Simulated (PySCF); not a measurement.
Gas-phase reaction: NH₃ + SiF₄ ⇌ SiF₄.NH₃

Computed with PySCF and rigid-rotor harmonic-oscillator thermochemistry at 1 bar. † marks an energy on the PBE0/def2-TZVP geometry and frequencies; other levels use their own. 6-31G* has spherical d functions here. All species are closed-shell singlets. B3LYP is the form with VWN-RPA correlation. Adducts (SiF₄.NH₃) have no counterpoise correction, and HF, PBE, BLYP, B3LYP and PBE0 lack dispersion. SiF₄.NH₃: computed as isolated molecules; such fragments, hydroxides, amides, oligomers or adducts are transient or little studied in the gas.

| level | ΔH°(298 K), kJ |
|---|---|
| B3LYP/def2-TZVP† | -18 |
| BLYP/def2-TZVP† | -10 |
| HF/6-31G* | … |
| HF/def2-TZVP† | -1 |
| M06-2X/def2-TZVP† | … |
| PBE/def2-TZVP† | … |
| r2SCAN/def2-TZVP† | … |
| ωB97M-V/def2-TZVP† | -38 |

Question: Complete the blanks.

Answer: 
- HF/6-31G*, ΔH°(298 K), kJ: -27
- M06-2X/def2-TZVP†, ΔH°(298 K), kJ: -40
- PBE/def2-TZVP†, ΔH°(298 K), kJ: -31
- r2SCAN/def2-TZVP†, ΔH°(298 K), kJ: -38
